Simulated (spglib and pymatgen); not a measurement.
An unreduced description of a crystal follows.

```yaml
crystal:
  lattice:
    - [2.98696, 0.00000, -2.98696]
    - [5.97393, 2.98696, 2.98696]
    - [5.97393, 0.00000, 0.00000]
  atoms:
    - { symbol: Nd, position: [0.45129, 0.98117, 0.70473] }
    - { symbol: Se, position: [0.45129, 0.98117, 0.20473] }
```

Problem. What is the symmetry of this crystal? Give space group, standard cell and sites.

Solution. Cubic, point group m-3m, Pearson symbol cF8, rock salt structure; the primitive cell holds 2 atoms. Sites, in one of the equivalent choices of origin:

Space group Fm-3m (No. 225); a = b = c = 5.974 Å, α = β = γ = 90.00°

| atom | site | symmetry | x | y | z |
|---|---|---|---|---|---|
| Nd | 4a | m-3m | 0.0000 | 0.0000 | 0.0000 |
| Se | 4b | m-3m | 0.5000 | 0.5000 | 0.5000 |

The structure is the DFT-relaxed one (GGA, GGA+U or r2SCAN) of Materials Project entry mp-1453. (spglib and pymatgen; tolerance 0.01 Å.)
